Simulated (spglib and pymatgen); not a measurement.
## CeSb₂Pd: one structure

CeSb2Pd: tetragonal, a = 4.4659 Å, b = 4.4659 Å, c = 9.8740 Å, α = 90.00°, β = 90.00°, γ = 90.00°.

Task: Give the spacings of the planes (3 3 -2) and (1 3 -2) and the angle between them.

Result: d(3 3 -2) = 1.029 Å, d(1 3 -2) = 1.358 Å, angle between normals 26.1°; both lie in the zone [023].

Task: Compute d for (-1 3 3) and (1 -1 2) and their interplanar angle.

Result: d(-1 3 3) = 1.298 Å, d(1 -1 2) = 2.660 Å, angle between normals 118.7°; both lie in the zone [9 5 -2].

Task: Give the spacings of the planes (203) and (-1 1 0) and the angle between them.

Result: d(203) = 1.848 Å, d(-1 1 0) = 3.158 Å, angle between normals 125.8°; both lie in the zone [-3 -3 2].

Coordinates from mp-1079881 of the Materials Project (computed, not measured). By spglib and pymatgen, symprec 0.01 Å.
